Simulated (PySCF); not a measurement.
CCl₂F₂. Atoms are numbered in the order given.

```xyz
5

F      0.0000    -1.0844     1.1314
C      0.0000     0.0000     0.3485
F      0.0000     1.0844     1.1314
Cl    -1.4723     0.0000    -0.6605
Cl     1.4723     0.0000    -0.6605
```

Geometry optimised at PBE-D3(BJ)/def2-SVP.

These are ωB97X/def2-TZVP (PySCF) values and carry that method's errors.

Symmetry labels are those of the subgroup C2v that the program uses (full group C2v).

Q: List the valence orbital energies around the gap with their symmetry. (An estimate is asked for; the answer gives what the named calculation found.)

A: 
```
orbital  symmetry  energy (eV)
-------  --------  -----------
HOMO−7         A2       -16.26
HOMO−6         A1       -15.76
HOMO−5         B2       -15.55
HOMO−4         B1       -13.88
HOMO−3         A1       -13.17
HOMO−2         B2       -12.78
HOMO−1         A2       -12.30
HOMO           B1       -11.93
LUMO           A1         1.37
LUMO+1         B1         2.88
LUMO+2         B2         4.66
LUMO+3         A1         5.11
```
